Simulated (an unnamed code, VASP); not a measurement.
# Al2TeSe (Al2SeTe bilayer, AB): VASP beside the unnamed code, part 2 of 2

One calculation is typed for both programs; each brings its own data sets. How far apart do they land? Of the first pair: The structure shown is the start of the unnamed-code relaxation below; VASP solves that cell, so the two are compared at the walk's first step.

VASP 6.6.1 and the unnamed code.

So far: The starting structure; the unnamed code: relaxation, PBE with D3(BJ).

## 3. VASP: single point, PBE with D3(BJ), start cell, pair 1

Level of this step: PBE with D3(BJ); plane waves and PAW (Te, Al, Se) (VASP).

The same cell, functional, mesh and smearing now go to VASP, with its own data sets.

Lines of VASP's logs that name or quote its potential files are left out.

The input, INCAR:

```
SYSTEM = Al2TeSe
PREC = Accurate
ENCUT = 400
EDIFF = 1E-06
NELM = 120
ISMEAR = -1
SIGMA = 0.05
LREAL = .FALSE.
ALGO = Normal
GGA = PE
IVDW = 12
NBANDS = 26
LORBIT = 11
LWAVE = .FALSE.
LCHARG = .FALSE.
ISIF = 2
LDIPOL = .TRUE.
IDIPOL = 3
DIPOL = 0.5 0.5 0.502
LVHAR = .TRUE.
LASPH = .TRUE.
GGA_COMPAT = .FALSE.
EFERMI = MIDGAP
NELMDL = -8
KPAR = 2
```

The input, POSCAR:

```
Al2TeSe
1.0
    3.9468000000      0.0000000000      0.0000000000
   -1.9734000000      3.4180290000      0.0000000000
    0.0000000000      0.0000000000     55.7710330000
Te Al Se
2 4 2
Direct
    0.3333333333      0.6666666667      0.3890908745
    0.6666666666      0.3333333334      0.5286887191
    1.0000000000      0.0000000000      0.4122759211
    1.0000000000      0.0000000000      0.4556676223
    0.3333333333      0.6666666667      0.5518737837
    0.3333333333      0.6666666667      0.5952654849
    0.3333333333      0.6666666667      0.4713112630
    0.6666666666      0.3333333334      0.6109091255
```

The input, KPOINTS:

```
Automatic mesh
0
Gamma
12 12 1
0 0 0
```

PAW data sets: Te, Al and Se (PBE family, release 64).

Run with:

```console
$ mpirun -np 2 vasp_std
```

Numbers of over 12 decimals in the logs are rounded to 6 here.

Log:

```text
[banner, memory and clock lines left out]
running    2 mpi-ranks, on    1 nodes
 distrk:  each k-point on    1 cores,    2 groups
 distr:  one band on    1 cores,    1 groups

 POSCAR found type information on POSCAR TeAlSe
 POSCAR found :  3 types and       8 ions
 LDA part: xc-table for (Slater+PW92), standard interpolation
|                                                                             |
|           W    W    AA    RRRRR   N    N  II  N    N   GGGG   !!!           |
|           W    W   A  A   R    R  NN   N  II  NN   N  G    G  !!!           |
|           W    W  A    A  R    R  N N  N  II  N N  N  G       !!!           |
|           W WW W  AAAAAA  RRRRR   N  N N  II  N  N N  G  GGG   !            |
|           WW  WW  A    A  R   R   N   NN  II  N   NN  G    G                |
|           W    W  A    A  R    R  N    N  II  N    N   GGGG   !!!           |
|                                                                             |
|     One of the lattice vectors is very long (>50 A), but AMIN is rather     |
|     large. This can spoil convergence since charge sloshing might occur     |
|     along the long lattice vector. If problems with convergence are         |
|     observed, try to decrease AMIN to a smaller value (e.g. 0.01).          |
|     Note: This warning only applies if the self-consistency cycle is        |
|     used.                                                                   |
|                                                                             |

 POSCAR, INCAR and KPOINTS ok, starting setup
 FFT: planning ... GRIDC
 FFT: planning ... GRID_SOFT
 FFT: planning ... GRID
 WAVECAR not read
 entering main loop
       N       E                     dE             d eps       ncg     rms          rms(c)
DAV:   1     0.227255522873E+03    0.22726E+03   -0.89992E+03   996   0.756E+02
DAV:   2    -0.271132012674E+00   -0.22753E+03   -0.21879E+03  1514   0.155E+02
DAV:   3    -0.312664443278E+02   -0.30995E+02   -0.30750E+02  1222   0.622E+01
DAV:   4    -0.324821732751E+02   -0.12157E+01   -0.12117E+01  1390   0.152E+01
DAV:   5    -0.325204462488E+02   -0.38273E-01   -0.38241E-01  1470   0.262E+00
DAV:   6    -0.325215807351E+02   -0.11345E-02   -0.11341E-02  1430   0.433E-01
DAV:   7    -0.325216455386E+02   -0.64804E-04   -0.64794E-04  1518   0.101E-01
DAV:   8    -0.325216485927E+02   -0.30541E-05   -0.30539E-05  1422   0.184E-02    0.100E+01
DAV:   9    -0.320070571036E+02    0.51459E+00   -0.57376E-01  1156   0.282E+00    0.573E+00
DAV:  10    -0.318274970976E+02    0.17956E+00   -0.67111E-01  1284   0.354E+00    0.119E+00
DAV:  11    -0.318350755710E+02   -0.75785E-02   -0.78012E-02  1304   0.121E+00    0.583E-01
DAV:  12    -0.318347728022E+02    0.30277E-03   -0.50896E-03  1280   0.344E-01    0.356E-01
DAV:  13    -0.318337352978E+02    0.10375E-02   -0.30805E-03  1312   0.277E-01    0.177E-01
DAV:  14    -0.318337824929E+02   -0.47195E-04   -0.16199E-03  1360   0.168E-01    0.651E-02
[...]
DAV:  20    -0.318342169787E+02   -0.78309E-04   -0.87514E-06  1194   0.786E-03    0.493E-03
DAV:  21    -0.318342613941E+02   -0.44415E-04   -0.21242E-06  1032   0.424E-03    0.213E-03
DAV:  22    -0.318342796802E+02   -0.18286E-04   -0.25660E-07   960   0.201E-03    0.131E-03
DAV:  23    -0.318342944290E+02   -0.14749E-04   -0.17608E-07   864   0.112E-03    0.655E-04
DAV:  24    -0.318343077039E+02   -0.13275E-04   -0.19645E-07   850   0.108E-03    0.118E-03
DAV:  25    -0.318343105798E+02   -0.28759E-05   -0.13629E-08   738   0.470E-04    0.236E-04
DAV:  26    -0.318343143777E+02   -0.37979E-05   -0.93012E-08   808   0.589E-04    0.235E-04
DAV:  27    -0.318343150308E+02   -0.65309E-06   -0.76603E-09   690   0.250E-04
   1 F= -.34010956E+02 E0= -.34010948E+02  d E =-.159241E-04
```

Parts of OUTCAR (step 3):

```text
ion  position               nearest neighbor table
   1  0.333  0.667  0.389-   3 2.62   3 2.62   3 2.62
   2  0.667  0.333  0.529-   5 2.62   5 2.62   5 2.62
   3  0.000  0.000  0.412-   4 2.42   1 2.62   1 2.62   1 2.62
   4  0.000  0.000  0.456-   3 2.42   7 2.44   7 2.44   7 2.44
   5  0.333  0.667  0.552-   6 2.42   2 2.62   2 2.62   2 2.62
   6  0.333  0.667  0.595-   5 2.42   8 2.44   8 2.44   8 2.44
   7  0.333  0.667  0.471-   4 2.44   4 2.44   4 2.44
   8  0.667  0.333  0.611-   6 2.44   6 2.44   6 2.44

  LATTYP: Found a hexagonal cell.
 ALAT       =     3.9468000000
 C/A-ratio  =    14.1306965136

 Subroutine GETGRP returns: Found  6 space group operations
 (whereof  6 operations were pure point group operations)

The static configuration has the point symmetry C_3v.

 Found     19 irreducible k-points:

   k-points           NKPTS =     19   k-points in BZ     NKDIM =     19   number of bands    NBANDS=     26

   dimension x,y,z NGX =    28 NGY =   28 NGZ =  378
   dimension x,y,z NGXF=    56 NGYF=   56 NGZF=  756

   ENCUT  =  400.0 eV  29.40 Ry    5.42 a.u.   6.44  6.44 90.95*2*pi/ulx,y,z

   NELECT =      36.0000    total number of electrons

 k-points in reciprocal lattice and weights: Automatic mesh
   0.00000000  0.00000000  0.00000000       0.007
   0.08333333  0.00000000  0.00000000       0.042
   0.16666667 -0.00000000  0.00000000       0.042
   0.25000000 -0.00000000  0.00000000       0.042
   0.33333333 -0.00000000  0.00000000       0.042
   0.41666667 -0.00000000  0.00000000       0.042
   0.50000000 -0.00000000  0.00000000       0.021
   0.08333333  0.08333333  0.00000000       0.042
   0.16666667  0.08333333  0.00000000       0.083
[...]
0.33333333  0.25000000  0.00000000       0.083
   0.33333333  0.33333333  0.00000000       0.014

 dipolmoment           0.000000      0.000000     -0.021788 electrons x Angstroem

 average (electrostatic) potential at core
       1 -96.0577       2 -96.2337       3 -82.2850       4 -83.0599       5 -82.4391
       6 -83.1871       7 -60.7874       8 -60.8832

 E-fermi :  -1.8060

 k-point     1 :       0.0000    0.0000    0.0000
  band No.  band energies     occupation
    ...
     14      -2.8661      2.00000
     15      -2.8661      2.00000
     16      -2.6775      2.00000
     17      -2.6775      2.00000
     18      -2.3982      1.99999
     19      -0.9898      0.00000
     20      -0.7754      0.00000
     21       0.7618      0.00000
     22       0.9675      0.00000
     23       0.9675      0.00000
    ...

 k-point     2 :       0.0833    0.0000    0.0000
  band No.  band energies     occupation
    ...
     14      -3.2732      2.00000
     15      -2.9951      2.00000
     16      -2.9406      2.00000
     17      -2.8081      2.00000
     18      -2.2792      1.99984
     19      -0.6757      0.00000
     20      -0.4850      0.00000
     21       0.7150      0.00000
     22       0.8500      0.00000
     23       1.1319      0.00000
    ...

 k-point     3 :       0.1667   -0.0000    0.0000
  band No.  band energies     occupation
    ...
     14      -4.2393      2.00000
     15      -3.3033      2.00000
     16      -3.1189      2.00000
     17      -2.8198      2.00000
     18      -2.3325      1.99995
     19      -0.3536      0.00000
     20      -0.1598      0.00000
     21       0.4672      0.00000
     22       0.6645      0.00000
     23       1.5004      0.00000
    ...

 Edisp (eV)   -2.17664

  Total       2.42588     2.42588     8.48278     0.00000    -0.00000     0.00000
  in kB       5.16596     5.16596    18.06422     0.00000    -0.00000     0.00000
  external pressure =        9.47 kB  Pullay stress =        0.00 kB

  energy-cutoff  :      400.00
  volume of cell :      752.37
      direct lattice vectors                 reciprocal lattice vectors
     3.946800000  0.000000000  0.000000000     0.253369819  0.146283136  0.000000000
    -1.973400000  3.418029000  0.000000000     0.000000000  0.292566271  0.000000000
     0.000000000  0.000000000 55.771033000     0.000000000  0.000000000  0.017930455

 POSITION                                       TOTAL-FORCE (eV/Angst)
 -----------------------------------------------------------------------------------
     -0.00000      2.27869     21.70000        -0.000000      0.000000     -0.429114
      1.97340      1.13934     29.48552        -0.000000      0.000000     -0.366403
      0.00000      0.00000     22.99305         0.000000     -0.000000     -0.646651
      0.00000      0.00000     25.41305        -0.000000      0.000000     -0.054504
     -0.00000      2.27869     30.77857         0.000000     -0.000000     -0.656934
     -0.00000      2.27869     33.19857        -0.000000      0.000000     -0.040694
     -0.00000      2.27869     26.28552         0.000000      0.000000      1.066413
      1.97340      1.13934     34.07103        -0.000000      0.000000      1.127886
 -----------------------------------------------------------------------------------
    total drift:                                0.000001      0.000000     -0.000031

  FREE ENERGIE OF THE ION-ELECTRON SYSTEM (eV)
  ---------------------------------------------------
  free  energy   TOTEN  =       -34.0109559407 eV

  energy  without entropy=      -34.0109400166  energy(sigma->0) =      -34.01094798

 vacuum level on the upper side and lower side of the slab         2.524         2.816

 total charge
# of ion       s       p       d       tot
------------------------------------------
    1        1.368   2.092   0.032   3.492
    2        1.370   2.091   0.034   3.495
    3        0.437   0.379   0.000   0.816
    4        0.426   0.360   0.000   0.786
    5        0.438   0.379   0.000   0.817
    6        0.426   0.359   0.000   0.785
    7        1.446   2.457   0.027   3.929
    8        1.444   2.459   0.024   3.927
--------------------------------------------------
tot          7.355  10.576   0.117  18.048

[... 3 further parts left out ...]
```

## 4. Comparison

Known differences besides the potentials themselves: the unnamed code cuts the interaction across the vacuum, VASP repeats the sheet with a dipole correction (LDIPOL); the data sets hold 76 valence electrons in the unnamed code (on its default PAW (the set named soft_2) files) and 36 in VASP; the cutoff is 420 eV in the unnamed code and 400 eV in VASP. Total energies have different zeros and are not compared.

Forces (eV/Å; atoms numbered as in POSCAR):

| atom | unnamed code x, y, z | VASP x, y, z |
| --- | --- | --- |
| Te1 | 0.000, 0.000, -0.404 | 0.000, 0.000, -0.429 |
| Te2 | 0.000, 0.000, -0.341 | 0.000, 0.000, -0.366 |
| Al3 | 0.000, 0.000, -0.668 | 0.000, 0.000, -0.647 |
| Al4 | 0.000, 0.000, -0.054 | 0.000, 0.000, -0.055 |
| Al5 | 0.000, 0.000, -0.678 | 0.000, 0.000, -0.657 |
| Al6 | 0.000, 0.000, -0.040 | 0.000, 0.000, -0.041 |
| Se7 | 0.000, 0.000, 1.062 | 0.000, 0.000, 1.066 |
| Se8 | 0.000, 0.000, 1.124 | 0.000, 0.000, 1.128 |

The forces differ by 9.7 meV/Å r.m.s., which is 2.5 % of the r.m.s. force of 0.386 eV/Å (both taken over all components). Where the cell holds vacuum, a pressure given here is an average over it and none of the material.

## 5. The unnamed code: relaxation, PBE with D3(BJ)

This run makes the geometry at which the two programs are then compared.

The structure compared here is the end of the unnamed-code relaxation.

This is the run of step 2 again, met here at its other cell.

## 6. VASP: single point, PBE with D3(BJ), relaxed cell, pair 2

The same cell, functional, mesh and smearing now go to VASP, with its own data sets.

INCAR is that of step 3.

The input, POSCAR:

```
Al2TeSe
1.0
    3.9010329971      0.0000000000      0.0000000000
   -1.9505164986      3.3783936765      0.0000000000
    0.0000000000      0.0000000000     55.7710329588
Te Al Se
2 4 2
Direct
    0.3333333333      0.6666666667      0.3810766639
    0.6666666666      0.3333333334      0.5303343950
    1.0000000000      0.0000000000      0.4055905815
    1.0000000000      0.0000000000      0.4513763338
    0.3333333333      0.6666666667      0.5548327479
    0.3333333333      0.6666666667      0.6006316728
    0.3333333333      0.6666666667      0.4709795942
    0.6666666666      0.3333333334      0.6202608407
```

KPOINTS is that of step 3.

Run with:

```console
$ mpirun -np 2 vasp_std
```

Log:

```text
[banner, memory and clock lines left out]
running    2 mpi-ranks, on    1 nodes
[...]
LDA part: xc-table for (Slater+PW92), standard interpolation
 [... a notice as in an earlier step ...]

 POSCAR, INCAR and KPOINTS ok, starting setup
[...]
entering main loop
       N       E                     dE             d eps       ncg     rms          rms(c)
DAV:   1     0.218241486716E+03    0.21824E+03   -0.90517E+03  1012   0.761E+02
DAV:   2    -0.231670625044E+01   -0.22056E+03   -0.21170E+03  1552   0.155E+02
DAV:   3    -0.315851312017E+02   -0.29268E+02   -0.29025E+02  1176   0.607E+01
DAV:   4    -0.327931933723E+02   -0.12081E+01   -0.12047E+01  1410   0.151E+01
[...]
DAV:  25    -0.323286541809E+02   -0.30487E-05   -0.18972E-08   716   0.478E-04    0.516E-04
DAV:  26    -0.323286579961E+02   -0.38152E-05   -0.76516E-08   792   0.563E-04    0.351E-04
DAV:  27    -0.323286585719E+02   -0.57573E-06   -0.48516E-09   692   0.245E-04
   1 F= -.34421704E+02 E0= -.34421704E+02  d E =-.194761E-06
```

OUTCAR, selected parts (step 6):

```text
 Edisp (eV)   -2.09305

  Total       0.04957     0.04957     0.03884    -0.00000    -0.00000     0.00000
  in kB       0.10805     0.10805     0.08466    -0.00000    -0.00000     0.00000
  external pressure =        0.10 kB  Pullay stress =        0.00 kB

 POSITION                                       TOTAL-FORCE (eV/Angst)
 -----------------------------------------------------------------------------------
     -0.00000      2.25226     21.25304         0.000000     -0.000000     -0.024236
      1.95052      1.12613     29.57730        -0.000000      0.000000     -0.024888
      0.00000      0.00000     22.62021         0.000000     -0.000000      0.024056
      0.00000      0.00000     25.17372         0.000000     -0.000000     -0.003599
     -0.00000      2.25226     30.94360         0.000000     -0.000000      0.024153
     -0.00000      2.25226     33.49785         0.000000     -0.000000     -0.003665
     -0.00000      2.25226     26.26702         0.000000     -0.000000      0.004326
      1.95052      1.12613     34.59259        -0.000000      0.000000      0.003853
 -----------------------------------------------------------------------------------
    total drift:                                0.000001     -0.000000     -0.000081

  FREE ENERGIE OF THE ION-ELECTRON SYSTEM (eV)
  ---------------------------------------------------
  free  energy   TOTEN  =       -34.4217039833 eV

  energy  without entropy=      -34.4217037885  energy(sigma->0) =      -34.42170389

[... 1 part as in an earlier step ...]

[... 2 further parts left out ...]
[key lines of the parts left out:]
E-fermi :  -1.8020
```

## 7. Differences

What differs besides the data sets and the points named for the pairs above, as far as they apply: the data sets hold 76 valence electrons in the unnamed code (on its default PAW (the set named soft_2) files) and 36 in VASP. Total energies have different zeros and are not compared.

The two programs side by side:

| quantity | unnamed code | VASP | difference |
| --- | --- | --- | --- |
| gap on the k mesh (eV) | 1.351 | 1.349 | +0.002 |

The largest component of a force difference here is 25 meV/Å. A gap on the mesh is an upper bound, since the band edges may lie between its points. Where the cell holds vacuum, a pressure given here is an average over it and none of the material.

## 8. Outcome

* r.m.s. force difference (single point, PBE with D3(BJ), start cell, pair 1): 2.5 % of the r.m.s. force
* difference in gap on the k mesh (single point, PBE with D3(BJ), relaxed cell, pair 2): 0.0020 eV
* r.m.s. force difference (single point, PBE with D3(BJ), relaxed cell, pair 2): 10 meV/Å

**Reading.** The r.m.s. force difference is 10 meV/Å (single point, PBE with D3(BJ), relaxed cell, pair 2), within the 12 meV/Å picked in this series as the mark of a large difference. The data sets hold unlike numbers of valence electrons (76 in the unnamed code and 36 in VASP), so part of the differences may come from the potentials. Such differences can come from data sets, numerical settings and the points named under the comparisons, not from the functional's error against experiment.

[Lines on the potential files, build, host, timing and source positions are cut from VASP's logs without a mark.]

[Logs are printed without paths, hosts, clocks, repeated set-up lines and the standing remarks that a program may print on its own settings, such as how far it seeks lower states.]

[Hosts, paths, dates, database ids (printed as entryN), source tags and the programs' standing remarks are cut or masked in the printed files.]

[VASP runs that did not converge can be left out without a line of their own.]
